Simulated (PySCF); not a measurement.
Gas-phase reaction: SnBr₂ + Cl₂ ⇌ SnCl₂ + Br₂

Method: PySCF energies plus ideal-gas RRHO corrections (1 bar). † marks an energy on the PBE0/def2-TZVP geometry and frequencies. MP2 freezes the core. All species are closed-shell singlets. Sn: scalar-relativistic def2 core potential, no spin-orbit coupling. Br: all electrons, no relativistic terms. MP2 isn't extrapolated to the basis-set limit.

PBE0/def2-QZVP† gives ΔH°(298 K) = -53 kJ.

**Question.** What do MP2/def2-SVP†, MP2/def2-TZVPP†, r2SCAN/def2-TZVP† give?

**Answer.** MP2/def2-SVP†: -53 kJ; MP2/def2-TZVPP†: -55 kJ; r2SCAN/def2-TZVP†: -54 kJ. For scale, ΔH°(298 K) is -53 kJ at this level, -55 kJ at ωB97M-V/def2-TZVP†, and runs from -64 to -21 kJ over the 18 levels computed.
